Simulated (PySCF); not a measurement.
Gas-phase reaction: 3 InH₃ + C₃H₆ (cyclic) + 3 (CH₃)₂NH ⇌ 3 In(CH₃)₃.NH₃

Computed with PySCF and rigid-rotor harmonic-oscillator thermochemistry at 1 bar. † marks an energy on the PBE0/def2-TZVP geometry and frequencies. MP2 freezes the core. All species are closed-shell singlets. In: scalar-relativistic def2 core potential, no spin-orbit coupling. Adducts (In(CH₃)₃.NH₃) have no counterpoise correction, and HF, PBE, BLYP, B3LYP and PBE0 lack dispersion. InH₃, In(CH₃)₃.NH₃: computed as isolated molecules; such fragments, hydroxides, amides, oligomers or adducts are transient or little studied in the gas. MP2 isn't extrapolated to the basis-set limit.

ωB97X-V/def2-TZVP† gives ΔH°(298 K) = -614 kJ.

Task: What do ωB97M-V/def2-TZVP†, MP2/def2-SVP†, LDA/def2-TZVP† give?

Result: ωB97M-V/def2-TZVP†: -643 kJ; MP2/def2-SVP†: -639 kJ; LDA/def2-TZVP†: -636 kJ. For scale, ΔH°(298 K) is -614 kJ at this level, -643 kJ at ωB97M-V/def2-TZVP†, and runs from -766 to -480 kJ over the 14 levels computed.
